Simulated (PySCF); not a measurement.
Gas-phase reaction: CS₂ + 4 CH₃ ⇌ 2 (CH₃)₂S + C

Method: PySCF energies plus ideal-gas RRHO corrections (1 bar). † marks an energy on the PBE0/def2-TZVP geometry and frequencies. CCSD(T) freezes the core. Open shells (unrestricted): CH₃ (multiplicity 2), C (multiplicity 3, electronic degeneracy 9); the rest are closed-shell singlets. Spin-orbit splitting is ignored; it lowers the true energy and changes the entropy of C. B3LYP is the form with VWN-RPA correlation. CCSD(T) isn't extrapolated to the basis-set limit; its ΔH°(298 K) is -26.0 kJ in def2-SVP and -56.0 kJ in def2-TZVPP. The harmonic model lacks anharmonicity and excited electronic states, which grow with temperature; levels with a mode under 35 cm⁻¹ are left out. Internal rotation in (CH₃)₂S is treated as a harmonic vibration of one conformer, which makes the entropy rough.

ΔH° and ΔS° at 298 K: B3LYP/def2-TZVP† 10 kJ, -292 J/K; CCSD(T)/def2-TZVPP† -56 kJ, -292 J/K; M06-2X/def2-TZVP† -72 kJ, -292 J/K.

### Question
With the heat capacities included, give log10 K (1 bar) at 500, 800, 1200, 1400, 1800 K from B3LYP/def2-TZVP†, CCSD(T)/def2-TZVPP†, M06-2X/def2-TZVP†.

### Answer
```tsv
T (K)	B3LYP/def2-TZVP†	CCSD(T)/def2-TZVPP†	M06-2X/def2-TZVP†
500	-16.5	-9.5	-7.8
800	-16.2	-11.9	-10.8
1200	-16.0	-13.1	-12.4
1400	-15.9	-13.4	-12.8
1800	-15.6	-13.7	-13.2
```
